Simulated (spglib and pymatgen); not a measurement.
Space group P4/mmm (No. 123); a = 3.8913 Å, b = 3.8913 Å, c = 6.8287 Å, α = 90.00°, β = 90.00°, γ = 90.00°

```tsv
atom	site	symmetry	x	y	z
Zn	1c	4/mmm	0.5000	0.5000	0.0000
P	1b	4/mmm	0.0000	0.0000	0.5000
Pd	4i	2mm.	0.0000	0.5000	0.2924
Pd	1a	4/mmm	0.0000	0.0000	0.0000
```

The cell is strained by -3 % along [010]; perpendicular directions and fractional coordinates are kept.

Task: What space group results, and how do the sites split?

Result: Orthorhombic, point group mmm (order 8, from 16), Pearson symbol oP7. Sites in one of the equivalent settings:

Space group Pmmm (No. 47); a = 3.775 Å, b = 3.891 Å, c = 6.829 Å, α = 90.00°, β = 90.00°, γ = 90.00°

```csv
atom,site,symmetry,x,y,z
Zn,1f,mmm,0.5000,0.5000,0.0000
P,1c,mmm,0.0000,0.0000,0.5000
Pd,2s,mm2,0.5000,0.0000,0.2924
Pd,2r,mm2,0.0000,0.5000,0.2924
Pd,1a,mmm,0.0000,0.0000,0.0000
```

The structure is the DFT-relaxed one (GGA, GGA+U or r2SCAN) of Materials Project entry mp-1025258. Worked out with spglib and pymatgen to 0.01 Å.
